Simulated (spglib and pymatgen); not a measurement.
Space group I4/mmm (No. 139); a = b = 4.0591 Å, c = 12.3271 Å, α = β = γ = 90.00°

```tsv
atom	site	symmetry	x	y	z
Ba	2a	4/mmm	0.0000	0.0000	0.0000
P	4e	4mm	0.0000	0.0000	0.3429
Os	4d	-4m2	0.0000	0.5000	0.2500
```

Question: What layers does a cut along (100) meet, and what is the surface unit cell?

Answer: Surface mesh 4.059 Å × 12.327 Å, angle 90.0°, area 50.04 Å². The stacking repeats (up to a lateral shift) every 2.030 Å. Layers (atoms within 0.1 Å grouped), per mesh:

```json
[
 {"layer": "1", "height (Å)": "0.00", "atoms": "Ba Os2 P2", "gap to next (Å)": "2.03"}
]
```

Structure: Materials Project mp-12056, relaxed with DFT. Worked out with spglib and pymatgen to 0.01 Å.
